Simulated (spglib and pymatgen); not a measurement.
**Sn(PbO2)2: one structure**

An unreduced description of a crystal follows.

```
Sn(PbO2)2
1.0
    8.80197     0.00000     6.35837
    8.80197    -8.80197     0.00000
    8.80197     0.00000     0.00000
O Pb Sn
16 8 4
Cartesian
 12.38349  -0.42637   3.48757
 13.87490  -4.82735   3.48757
 16.17520  -4.46330   5.07716
 18.27588  -6.31876   3.48757
  5.43698  -2.52705   1.89797
 12.01944  -6.92803   1.89797
  7.61846  -4.21808   1.89797
 18.63993  -8.61907   1.89797
 10.08318  -0.06232   5.07716
 14.48417  -2.28182   5.07716
  7.98251  -1.91777   0.30838
 20.57619  -6.68281   5.07716
  9.47391  -6.31876   0.30838
 13.87490  -4.82735   0.30838
  3.58152  -0.42637   0.30838
  7.98251  -1.91777   3.48757
 18.47657  -4.79012   5.07716
 16.74724  -6.51944   1.89797
  7.78182  -0.38914   5.07716
 14.07558  -6.35599   5.07716
  9.51114  -2.11846   1.89797
 12.18281  -1.95501   5.07716
 12.34626  -4.62667   1.89797
  5.11016  -0.22568   1.89797
 10.92870  -7.77355   0.30838
  6.52772  -3.37256   0.30838
 15.32969  -3.37256   3.48757
 19.73067  -7.77355   3.48757
```

Task: Determine the space group and list the independent atoms.

Result: Tetragonal, point group 4/mmm, Pearson symbol tP28; the primitive cell holds 28 atoms. Sites, in one of the equivalent choices of origin:

Space group P4₂/mbc (No. 135); a = b = 8.802 Å, c = 6.358 Å, α = β = γ = 90.00°

```
atom  site  symmetry       x       y       z
----  ----  --------  ------  ------  ------
Sn      4d      2.22  0.0000  0.5000  0.2500
Pb      8h       m..  0.1425  0.1610  0.0000
O       8h       m..  0.4039  0.1239  0.0000
O       8g       ..2  0.1653  0.3347  0.2500
```

Coordinates from mp-22467 of the Materials Project (computed, not measured). Worked out with spglib and pymatgen to 0.01 Å.
